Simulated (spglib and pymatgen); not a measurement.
Simulated powder pattern, Co Kα, λ = 1.79026 Å (kinematic, ideal powder, no thermal factors, no anomalous dispersion; the 14 strongest lines at most, above 1 %, up to 2θ = 90°):

| 2θ (°) | I/Imax (%) |
|---|---|
| 26.21 | 36 |
| 35.56 | 30 |
| 36.30 | 100 |
| 36.44 | 42 |
| 41.80 | 33 |
| 43.31 | 52 |
| 43.67 | 89 |
| 51.65 | 32 |
| 52.57 | 17 |
| 57.85 | 23 |
| 61.77 | 21 |
| 70.75 | 22 |
| 78.67 | 21 |
| 79.71 | 16 |

Q: To which candidate does the pattern belong?
A. Sr3(SnAs2)2, P2₁/c (No. 14), a = 7.7648 Å, b = 19.3222 Å, c = 7.7635 Å, α = γ = 90.00°, β = 111.98°
B. Sr4GaSn3, Pmm2 (No. 25), a = 4.5992 Å, b = 4.9866 Å, c = 12.1183 Å, α = β = γ = 90.00°
C. SrSnAu, Pnma (No. 62), a = 23.6842 Å, b = 4.8510 Å, c = 8.3159 Å, α = β = γ = 90.00°
D. Sr2CdAu3, Cm (No. 8), a = 11.1359 Å, b = 4.8405 Å, c = 7.6238 Å, α = γ = 90.00°, β = 131.83°

A: C, SrSnAu, Pnma (No. 62), a = 23.6842 Å, b = 4.8510 Å, c = 8.3159 Å, α = β = γ = 90.00°

Other candidates: Sr3(SnAs2)2, DFT-relaxed, Materials Project mp-1195093; Sr2CdAu3, DFT-relaxed, Materials Project mp-1218850; Sr4GaSn3, DFT-relaxed, Materials Project mp-1218328.

Coordinates from mp-31281 of the Materials Project (computed, not measured). By spglib and pymatgen, symprec 0.01 Å.
